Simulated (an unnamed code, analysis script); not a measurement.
# Calculated records

### Collinear and non-collinear states of a zigzag Fe chain, bond 2.202 Å

The cell holds 4 atoms: 4 Fe. Its edges and angles: a = 12.000 Å, b = 12.000 Å, c = 5.285 Å, α = 90.0°, β = 90.0°, γ = 90.0°. It derives from Fe. An idealised lattice of chosen spacing, in vacuum. Vacuum lies along a and b. The structure's axis is c.

| Quantity | Value |
| --- | --- |
| method | PBE, PAW set soft_1; spinors, patterns of moment directions started one by one (and 2 further levels or steps) |
| program | unnamed code and analysis script 1 |
| settings of one run | cutoff 420 eV, 1×1×20 k-mesh, Fermi-Dirac occupations, smearing width 0.05 eV, patterns started 7 |
| notes | Without spin–orbit coupling only the angles between moments count. Only the listed patterns were tried. The cell was taken as built, with atoms unrelaxed. In doubt: the program’s search for lower states was switched off, so a lower magnetic state than those reached may exist. |
| lowest state found | ferromagnetic |
| mean cosine between nearest magnetic neighbours there | 1.0 |
| net moment of the lowest state | 12.8 μB a cell |
| mean moment in the lowest state | 2.79 μB |

The lowest state found is ferromagnetic, reached from the start «ferro», 318 meV a magnetic atom under the next one (coplanar compensated). 3 of the 7 converged starts end within 0.1 meV of the lowest.

Wall times in the study that this comes from, which may hold more runs than are used here (unnamed code, Fe, 4 atoms, cutoff 420 eV), on shared hosts:

| run | level | k-mesh | hardware | runs | wall time |
| --- | --- | --- | --- | --- | --- |
| SCF | PBE, spin-polarised | 1×1×4 | 4 threads of Arm Neoverse V1 | 1 | 8.2 s |
| SCF, from a saved state | PBE, spin-polarised | 1×1×20 | 4 threads of Arm Neoverse V1 | 1 | 11 s |
| SCF | PBE, noncollinear | 1×1×20 | 2 threads of Arm Neoverse V1 | 7 | 93 s to 14 min each |

Each time is that of one step. Some steps read the files of earlier runs, which need not all be listed here.

[Hosts, paths, dates, database ids (printed as entryN), source tags and the programs' standing remarks are cut or masked in the printed files.]
